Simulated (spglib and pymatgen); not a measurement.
Simulated powder pattern, Cu Kα1, λ = 1.54056 Å (kinematic, ideal powder, no thermal factors, no anomalous dispersion; the 14 strongest lines at most, above 1 %, up to 2θ = 90°):

```tsv
2θ (°)	I/Imax (%)
25.91	100
27.59	18
31.16	25
42.09	29
44.64	12
47.78	18
52.34	28
53.29	14
66.37	7.9
67.45	14
71.18	6.1
73.81	6.1
80.50	8.1
88.05	7.3
```

Question: Pick the candidate that matches the pattern.
A. ReWO6, Fm-3m (No. 225), a = b = c = 7.6653 Å, α = β = γ = 90.00°
B. W(OF)2, Pmc2₁ (No. 26), a = 6.5142 Å, b = 3.8813 Å, c = 7.6706 Å, α = β = γ = 90.00°
C. BaWO4, I4₁/amd, origin choice 1 (No. 141), a = b = 8.1376 Å, c = 7.3486 Å, α = β = γ = 90.00°
D. BaWO4, I4₁ (No. 80), a = b = 5.7367 Å, c = 12.9210 Å, α = β = γ = 90.00°

Answer: D, BaWO4, I4₁ (No. 80), a = b = 5.7367 Å, c = 12.9210 Å, α = β = γ = 90.00°

Other candidates: BaWO4, DFT-relaxed, Materials Project mp-1095315; ReWO6, DFT-relaxed, Materials Project mp-1404693; W(OF)2, DFT-relaxed, Materials Project mp-759764.

Coordinates from mp-1300570 of the Materials Project (computed, not measured). (spglib and pymatgen; tolerance 0.01 Å.)
